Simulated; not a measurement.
DFT, r2SCAN, plane waves, the program's default PAW files: TePb, long cell, atoms displaced (from the phase in space group 225, mp-19717) (Te5Pb5), 10 atoms. Basis and mesh were picked for this test and aren't claimed converged.

```
Quantity                                                   Value
------------------------------  --------------------------------
cell                            4.63, 4.63, 23.13 Å; 60, 60, 60°
distance to the nearest atom                      3.15 to 3.23 Å
task                                                single point
k mesh                                                     6×6×1
hamiltonian.xc                                            r2scan
kind of files                                                paw
scf.occupations.method                               fermi_dirac
scf.occupations.width                                    0.05 eV
output.forces                                               true
binding of workers (--pin)                                   off
k-point pools (--kpoint-pools)                                 1
memory maximum (--max-ram)                                  8GiB
accuracy                                        medium (default)
basis.precision                                   auto (default)
basis.xc_grid                                        4 (default)
scf.eigensolver.kind                              auto (default)
scf.convergence.dr2_threshold              3.49945e-07 (default)
scf.lower_state_search                           light (default)
k-points after symmetry                                       20
bands at the start                                            85
electrons                                                    150
plane waves at Γ                                            8937
cutoff (eV)                                                  500
FFT grid                                               36×36×180
symmetry operations                                            1
```

Settings of this run: scf.mixing.algorithm = anderson, scf.mixing.preconditioner = auto, scf.mixing.ndim = 1, scf.algorithm = auto; 4 threads.

| iteration | dr2 (eV) | Hψ |
|---|---|---|
| 1 | 5.66e-2 | 7369 |
| 2 | 1.56e-2 | 3140 |
| 3 | 5.79e-3 | 2650 |
| 4 | 3.11e-3 | 1823 |
| 5 | 2.40e-3 | 1863 |
| 6 | 2.29e-3 | 1883 |
| 7 | 2.38e-3 | 1888 |
| 8 | 2.55e-3 | 1901 |
| 9 | 2.76e-3 | 1909 |
| 10 | 3.01e-3 | 1898 |
| 11 | 3.27e-3 | 1936 |
| 12 | 3.56e-3 | 1972 |
| 13 | 3.88e-3 | 1939 |
| 14 | 4.22e-3 | 1940 |
| 15 | 4.60e-3 | 1943 |
| 16 | 5.02e-3 | 2117 |
| 17 | 5.49e-3 | 2262 |
| 18 | 6.00e-3 | 2490 |
| 19 | 6.58e-3 | 2530 |
| 20 | 7.21e-3 | 2486 |
| 21 | 7.89e-3 | 2582 |
| 22 | 8.63e-3 | 2590 |
| 23 | 9.44e-3 | 2586 |
| 24 | 1.03e-2 | 2690 |
| 25 | 1.13e-2 | 2748 |
| 26 | 1.24e-2 | 2774 |
| 27 | 1.36e-2 | 2783 |
| 28 | 1.48e-2 | 2785 |
| 29 | 1.62e-2 | 3021 |
| 30 | 1.78e-2 | 3237 |
| 31 | 1.95e-2 | 5077 |
| 32 | 8.98e-4 | 11815 |
| 33 | 9.39e-6 | 5799 |
| 34 | 2.95e-8 | 7040 |
| 35 | 2.95e-8 | 7023 |

It converged after 35 SCF iterations (all cycles of the run, searches included).

**Question.** The cycle is slow. Which setting should be changed?

**Answer.** This is not unique; one that fits is scf.mixing.ndim = not set (8 SCF iterations (all cycles of the run, searches included)) or scf.mixing.ndim = 16 (8 SCF iterations (all cycles of the run, searches included)) or scf.mixing.ndim = 4 (9 SCF iterations (all cycles of the run, searches included)), all else kept. The first change moves the result by: energy under 0.001 meV/atom, forces (largest component) 0.14 meV/Å. Counts are of single runs.

Keys are those of the program.
